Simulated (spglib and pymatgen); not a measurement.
Space group Cmcm (No. 63); a = 3.9121 Å, b = 6.8654 Å, c = 6.4802 Å, α = β = γ = 90.00°

```csv
atom,site,symmetry,x,y,z
Ca,4c,m2m,0.0000,0.1602,0.7500
```

Problem. Decompose the zone-centre vibrations into irreducible representations and say which are IR or Raman active.

Solution. Point group mmm, 2 atoms in the primitive cell, 6 modes. Γ = Ag + B1g + B3g + B1u + B2u + B3u. Acoustic: B1u + B2u + B3u. IR active: none. Raman active: Ag + B1g + B3g. Silent: none. (Labels as in phonopy's character tables, standard setting.)

Coordinates from mp-1064227 of the Materials Project (computed, not measured). Analysis: spglib and pymatgen, 0.01 Å.
